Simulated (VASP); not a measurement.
# MnF2: a series over U, part 3 of 3

Aim: follow the moments and the gap of MnF2 as U grows. The start is a cell from a database of measured crystal structures.

VASP 6.6.1, plane waves and PAW; the level of theory is named at each step.

Still holding for the runs below: The magnetic state follows from one typed start and may not be the lowest.

So far. Step 9 (Series over U, start order AFM, U 4 (run 2)): The run ends at a pressure of 3.05 GPa, with forces up to 0.071 eV/Å.

**10. Series over U, start order fm, U 8**

This step: PBE, DFT+U (Mn d 8 eV), spin-polarised from a ferromagnetic start; plane waves and PAW (Mn, F) (VASP 6.6.1).

Input file INCAR:

```
SYSTEM = MnF2
PREC = Accurate
ENCUT = 480
EDIFF = 1E-06
NELM = 150
ISMEAR = 0
SIGMA = 0.05
LREAL = .FALSE.
ALGO = Normal
GGA = PE
NBANDS = 30
ISPIN = 2
MAGMOM = 4 4 0 0 0 0
LDAU = .TRUE.
LDAUTYPE = 2
LDAUL = 2 -1
LDAUU = 8 0
LDAUJ = 0 0
LDAUPRINT = 1
LASPH = .TRUE.
LMAXMIX = 4
LORBIT = 11
LWAVE = .FALSE.
LCHARG = .FALSE.
KPAR = 2
AMIX = 0.2
BMIX = 1E-04
AMIX_MAG = 0.8
BMIX_MAG = 1E-04
NEDOS = 1200
```

Input file POSCAR:

```
MnF2
1.0
    4.8738000000      0.0000000000      0.0000000000
    0.0000000000      4.8738000000      0.0000000000
    0.0000000000      0.0000000000      3.3107000000
Mn F
2 4
Direct
    0.5000000000      0.5000000000      0.5000000000
    0.0000000000      0.0000000000      0.0000000000
    0.8053000000      0.1947000000      0.5000000000
    0.6947000000      0.6947000000      0.0000000000
    0.1947000000      0.8053000000      0.5000000000
    0.3053000000      0.3053000000      0.0000000000
```

Input file KPOINTS:

```
Automatic mesh
0
Gamma
4 4 5
0 0 0
```

Potentials, in the order of the species: Mn and F (PBE family, release 64).

Command:

```sh
mpirun -np 2 vasp_std
```

Log:

```text
[... set-up lines as in an earlier step ...]
 entering main loop
       N       E                     dE             d eps       ncg     rms          rms(c)
DAV:   1     0.547380409706E+03    0.54738E+03   -0.19026E+04  2160   0.146E+03
DAV:   2     0.411400522707E+02   -0.50624E+03   -0.46852E+03  2350   0.409E+02
DAV:   3    -0.340869709048E+02   -0.75227E+02   -0.73582E+02  2722   0.196E+02
DAV:   4    -0.369553446167E+02   -0.28684E+01   -0.28585E+01  2880   0.417E+01
[...]
DAV:  13    -0.368274833919E+02   -0.18043E-04   -0.24235E-05  3034   0.815E-02    0.290E-02
DAV:  14    -0.368274991981E+02   -0.15806E-04   -0.20113E-05  2456   0.340E-02    0.102E-02
DAV:  15    -0.368274998438E+02   -0.64572E-06   -0.11809E-06  1926   0.189E-02
   1 F= -.36827500E+02 E0= -.36827500E+02  d E =-.266554E-12  mag=    10.0000
```

It took 37 s on 2 MPI ranks of Intel Xeon Platinum 8488C (Sapphire Rapids), shared host; peak memory 0.42 GiB; 61 s of CPU time.

From OUTCAR (step 10):

```text
  Total        1.7334889      1.7334889      1.8833791      0.0000000      0.0000000      0.0000000
  in kB       35.3163983     35.3163983     38.3701138      0.0000000      0.0000000      0.0000000
  external PRESSURE =      36.3343035 kB  Pullay stress =       0.0000000 kB

 POSITION                                       TOTAL-FORCE (eV/Angst)
 -----------------------------------------------------------------------------------
      2.43690      2.43690      1.65535         0.000000     -0.000000      0.000000
      0.00000      0.00000      0.00000         0.000000     -0.000000      0.000000
      3.92487      0.94893      1.65535        -0.034817      0.034817      0.000000
      3.38583      3.38583      0.00000         0.034817      0.034817      0.000000
      0.94893      3.92487      1.65535         0.034817     -0.034817      0.000000
      1.48797      1.48797      0.00000        -0.034817     -0.034817      0.000000
 -----------------------------------------------------------------------------------
    total drift:                                0.000000      0.000000     -0.000000

  FREE ENERGIE OF THE ION-ELECTRON SYSTEM (eV)
  ---------------------------------------------------
  free  energy   TOTEN  =       -36.8274998438 eV

  energy  without entropy=      -36.8274998438  energy(sigma->0) =      -36.82749984

 magnetization (x)
# of ion       s       p       d       tot
------------------------------------------
    1        0.024   0.021   4.792   4.837
    2        0.024   0.021   4.792   4.837
    3        0.005   0.027   0.000   0.032
    4        0.005   0.027   0.000   0.032
    5        0.005   0.027   0.000   0.032
    6        0.005   0.027   0.000   0.032
--------------------------------------------------
tot          0.067   0.149   9.584   9.800

[... 2 parts as in an earlier step ...]

[... 1 further part left out ...]
[key lines of the parts left out:]
E-fermi :   0.0779
```

Spin moment in the PAW sphere by atom:

```tsv
atom	spin moment in the PAW sphere (μB)
Mn1	4.84
Mn2	4.84
F3	0.03
F4	0.03
F5	0.03
F6	0.03
```

Energy at zero smearing: -36.82750 eV.

The run ends at a pressure of 3.63 GPa, with forces up to 0.049 eV/Å.

**11. Series over U, start order AFM, U 8**

This step: PBE, DFT+U (Mn d 8 eV), spin-polarised from an antiferromagnetic start; plane waves and PAW (Mn, F) (VASP 6.6.1).

Changes to INCAR since step 10:

```diff
@@ -12,3 +12,3 @@
 ISPIN = 2
-MAGMOM = 4 4 0 0 0 0
+MAGMOM = 4 -4 0 0 0 0
 LDAU = .TRUE.
```

POSCAR is that of step 10.

KPOINTS is that of step 10.

Command:

```sh
mpirun -np 2 vasp_std
```

Log:

```text
[... set-up lines as in an earlier step ...]
 entering main loop
       N       E                     dE             d eps       ncg     rms          rms(c)
DAV:   1     0.550541129634E+03    0.55054E+03   -0.18952E+04  2160   0.144E+03
DAV:   2     0.596644376399E+02   -0.49088E+03   -0.46305E+03  2196   0.414E+02
DAV:   3    -0.327184613442E+02   -0.92383E+02   -0.89895E+02  2952   0.212E+02
DAV:   4    -0.369730819862E+02   -0.42546E+01   -0.42400E+01  2728   0.499E+01
[...]
DAV:  13    -0.368396300791E+02   -0.28703E-04   -0.48067E-05  3122   0.911E-02    0.287E-02
DAV:  14    -0.368396377135E+02   -0.76344E-05   -0.13884E-05  2878   0.459E-02    0.847E-03
DAV:  15    -0.368396384012E+02   -0.68767E-06   -0.59581E-07  1712   0.949E-03
   1 F= -.36839638E+02 E0= -.36839638E+02  d E =-.196226E-11  mag=    -0.0000
```

It took 35 s on 2 MPI ranks; peak memory 0.42 GiB; 60 s of CPU time.

From OUTCAR (step 11):

```text
  Total        1.6501048      1.6501048      1.7819287      0.0000000      0.0000000      0.0000000
  in kB       33.6176123     33.6176123     36.3032635      0.0000000      0.0000000      0.0000000
  external PRESSURE =      34.5128294 kB  Pullay stress =       0.0000000 kB

 POSITION                                       TOTAL-FORCE (eV/Angst)
 -----------------------------------------------------------------------------------
      2.43690      2.43690      1.65535         0.000000      0.000000      0.000000
      0.00000      0.00000      0.00000         0.000000      0.000000      0.000000
      3.92487      0.94893      1.65535        -0.039069      0.039069      0.000000
      3.38583      3.38583      0.00000         0.039069      0.039069      0.000000
      0.94893      3.92487      1.65535         0.039069     -0.039069      0.000000
      1.48797      1.48797      0.00000        -0.039069     -0.039069      0.000000
 -----------------------------------------------------------------------------------
    total drift:                                0.000000      0.000000     -0.000000

  FREE ENERGIE OF THE ION-ELECTRON SYSTEM (eV)
  ---------------------------------------------------
  free  energy   TOTEN  =       -36.8396384012 eV

  energy  without entropy=      -36.8396384012  energy(sigma->0) =      -36.83963840

 magnetization (x)
# of ion       s       p       d       tot
------------------------------------------
    1        0.020   0.018   4.787   4.826
    2       -0.020  -0.018  -4.787  -4.826
    3       -0.001  -0.008   0.000  -0.010
    4        0.001   0.008   0.000   0.010
    5       -0.001  -0.008   0.000  -0.010
    6        0.001   0.008   0.000   0.010
--------------------------------------------------
tot          0.000  -0.000   0.000   0.000

[... 2 parts as in an earlier step ...]

[... 1 further part left out ...]
[key lines of the parts left out:]
E-fermi :  -0.4874
```

Energy at zero smearing: -36.83964 eV.

The run ends at a pressure of 3.45 GPa, with forces up to 0.055 eV/Å.

**12. Summary**

This step: DFT+U series, PBE; plane waves and PAW (VASP 6.6.1).

No new run; the numbers come from the runs before.

Energies at different U are not comparable. U series, by row:

```tsv
U (eV)	J (eV)	LDAUTYPE	start	energy (eV/atom)	mean moment (μB)	gap on the mesh (eV)	pressure (GPa)
0	0	-	fm	-6.549	4.577	1.165	2.704
0	0	-	afm	-6.569	4.524	2.229	1.655
2	0	2	fm	-6.415	4.647	1.875	3.236
2	0	2	afm	-6.426	4.617	2.979	2.584
4	0	2	fm	-6.303	4.712	2.556	3.593
4	0	2	afm	-6.309	4.692	3.662	3.171
4	0.5	1	fm	-6.329	4.696	2.384	3.526
4	0.5	1	afm	-6.336	4.674	3.498	3.052
8	0	2	fm	-6.138	4.837	3.795	3.633
8	0	2	afm	-6.14	4.826	4.797	3.451
```

**13. Results**

```yaml
u_0_ev_j_0_ev_fm_start: mean size of the moments 4.58 μB
u_0_ev_j_0_ev_afm_start: mean size of the moments 4.52 μB
u_2_ev_j_0_ev_fm_start: mean size of the moments 4.65 μB
u_2_ev_j_0_ev_afm_start: mean size of the moments 4.62 μB
u_4_ev_j_0_ev_fm_start: mean size of the moments 4.71 μB
u_4_ev_j_0_ev_afm_start: mean size of the moments 4.69 μB
u_4_ev_j_0p5_ev_fm_start: mean size of the moments 4.70 μB
u_4_ev_j_0p5_ev_afm_start: mean size of the moments 4.67 μB
u_8_ev_j_0_ev_fm_start: mean size of the moments 4.84 μB
u_8_ev_j_0_ev_afm_start: mean size of the moments 4.83 μB
```

In words: For the ferromagnetic start without J, from U = 0 to 8 eV the mean moment goes from 4.58 to 4.84 μB, the gap on the mesh from 1.17 to 3.79 eV, and the pressure goes from 2.7 to 3.6 GPa. At U = 0, 2, 4 and 8 eV the other start ends lower in energy than the ferromagnetic one, so this line doesn't follow the lower state. A jump between neighbouring rows can also mean that the runs ended in different spin or orbital states. U acts inside the PAW spheres, so the same number means something else in a code with other projectors.

[Lines on the potential files, build, host, timing and source positions are cut from VASP's logs without a mark.]

[Logs are printed without paths, hosts, clocks, repeated set-up lines and the standing remarks that a program may print on its own settings, such as how far it seeks lower states.]

[Hosts, paths, dates, database ids (printed as entryN), source tags and the programs' standing remarks are cut or masked in the printed files.]

[In band tables of VASP the shares of atoms and orbitals are scaled to a sum of 1 inside the atoms' spheres.]

[Runs that stopped without an error message from VASP are left out.]
